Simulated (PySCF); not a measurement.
Gas-phase reaction: InCl₃ + 2 InF = 3 InCl + F₂

Energies from PySCF, thermal terms from the rigid-rotor harmonic-oscillator model, ideal gas at 1 bar. † marks an energy on the PBE0/def2-TZVP geometry and frequencies; other levels use their own. MP2 and CCSD(T) freeze the core. All species are closed-shell singlets. In: scalar-relativistic def2 core potential, no spin-orbit coupling. MP2 isn't extrapolated to the basis-set limit; its ΔH°(298 K) is 609.3 kJ in def2-SVP and 591.6 kJ in def2-TZVPP. CCSD(T) isn't extrapolated to the basis-set limit; its ΔH°(298 K) is 558.0 kJ in def2-SVP and 563.6 kJ in def2-TZVPP. The harmonic model lacks anharmonicity and excited electronic states, which grow with temperature; levels with a mode under 35 cm⁻¹ are left out. Soft modes under 120 cm⁻¹ make the harmonic entropy rough for InCl₃.

ΔH° and ΔS° at 298 K: CCSD(T)/def2-SVP† 558 kJ, 133 J/K; MP2/def2-SVP† 609 kJ, 133 J/K; MP2/def2-TZVPP† 592 kJ, 133 J/K; PBE/def2-SVP 497 kJ, 132 J/K.

Question: With the heat capacities included, give log10 K (1 bar) at 800, 1400, 1800, 2000, 2500 K from CCSD(T)/def2-SVP†, MP2/def2-SVP†, MP2/def2-TZVPP†, PBE/def2-SVP.

Answer: 
| T (K) | CCSD(T)/def2-SVP† | MP2/def2-SVP† | MP2/def2-TZVPP† | PBE/def2-SVP |
|---|---|---|---|---|
| 800 | -29.6 | -33.0 | -31.8 | -25.7 |
| 1400 | -14.2 | -16.1 | -15.4 | -12.0 |
| 1800 | -9.7 | -11.1 | -10.6 | -7.9 |
| 2000 | -8.1 | -9.4 | -9.0 | -6.5 |
| 2500 | -5.2 | -6.3 | -6.0 | -4.0 |
